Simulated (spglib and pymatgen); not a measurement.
```cif
data_C4Al2Ti6
_chemical_formula_sum 'Ti6 Al2 C4'
_space_group_name_H-M_alt 'P63/mmc'
_space_group_IT_number 194
_space_group_name_Hall '-P 6c 2c'
_cell_length_a 3.07159
_cell_length_b 3.07159
_cell_length_c 18.62398
_cell_angle_alpha 90.000
_cell_angle_beta 90.000
_cell_angle_gamma 120.000
loop_
_atom_site_label
_atom_site_type_symbol
_atom_site_symmetry_multiplicity
_atom_site_Wyckoff_symbol
_atom_site_fract_x
_atom_site_fract_y
_atom_site_fract_z
_atom_site_occupancy
Ti1 Ti 4 f 0.66667 0.33333 0.12740 1
Ti2 Ti 2 a 0.00000 0.00000 0.00000 1
Al1 Al 2 b 0.00000 0.00000 0.25000 1
C1 C 4 f 0.33333 0.66667 0.06946 1
```

Describe the stacking of atomic layers parallel to (110) and the surface mesh of an ideal cut.

Surface mesh 5.320 Å × 18.624 Å, angle 90.0°, area 99.08 Å². The stacking repeats (up to a lateral shift) every 1.536 Å. Layers (atoms within 0.1 Å grouped), per mesh:

```csv
layer,height (Å),atoms,gap to next (Å)
1,0.00,C4 Ti6 Al2,1.54
```

Structure: Materials Project mp-3747, relaxed with DFT. By spglib and pymatgen, symprec 0.01 Å.
